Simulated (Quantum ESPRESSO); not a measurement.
## Several settings converged on V (Im-3m, 1 atom in the cell)

```xyz
1
Lattice="1.5074 1.5074 1.5074 -1.5074 1.5074 1.5074 -1.5074 -1.5074 1.5074" Properties=species:S:1:pos:R:3 pbc="T T T"
V      0.0000     0.0000     0.0000
```

Base method: PBE, PseudoDojo standard norm-conserving (PBE) pseudopotentials (plane waves; Quantum ESPRESSO).

Base settings: ecutwfc = 85 Ry; occupations = smearing; smearing = gaussian; degauss = 0.0073499 Ry; potentials = {V: V.upf}; K_POINTS = automatic 15 15 15 0 0 0; conv_thr = 1e-11 Ry.

Core times come from one kind of shared machine, to one figure; runs under 30 s give none.

**The width of Gaussian smearing**

In this ladder: K_POINTS = automatic 24 24 24 0 0 0.

Narrow widths need finer meshes than wide ones, so the last steps can hold mesh noise.

```csv
degauss,free energy less the last step's (meV/atom),energy extrapolated to zero width less the last step's (meV/atom)
0.073499 Ry,-372.69,-35.56
0.036749 Ry,-105.44,-8.31
0.02205 Ry,-39.40,-1.40
0.0147 Ry,-17.20,-0.41
0.0073499 Ry,-3.55,-0.17
0.0036749 Ry,0.00,0.00
```

Widest degauss that holds the energy extrapolated to zero width within 1 meV/atom of the last step, with all finer ones: 0.0147 Ry; the step before is off by 1.4 meV/atom.

Widest degauss that holds the free energy within 5 meV/atom: not settled: the last two steps still differ by 3.6 meV/atom, over half the tolerance, so the ladder does not show it.

The extrapolation to zero width removes most of the smearing's effect on the energy.

**The width of cold smearing**

In this ladder: smearing = marzari-vanderbilt; K_POINTS = automatic 24 24 24 0 0 0.

Narrow widths need finer meshes than wide ones, so the last steps can hold mesh noise.

```tsv
degauss	free energy less the last step's (meV/atom)	core time / last (rough)
0.073499 Ry	26.76	1
0.036749 Ry	8.30	1
0.02205 Ry	3.20	1
0.0147 Ry	1.54	1
0.0073499 Ry	0.12	1
0.0036749 Ry	0.00	1
```

Widest degauss that holds the free energy within 0.5 meV/atom of the last step, with all finer ones: 0.0073499 Ry; the step before is off by 1.5 meV/atom.

On the base run: the starting cell has typed, rounded lattice constants, without a prior relaxation at this level. Its lattice was rescaled by up to half a per cent. Spin polarisation is off. In the base run, with a pressure of about -3 GPa the cell is away from its equilibrium volume at this level.
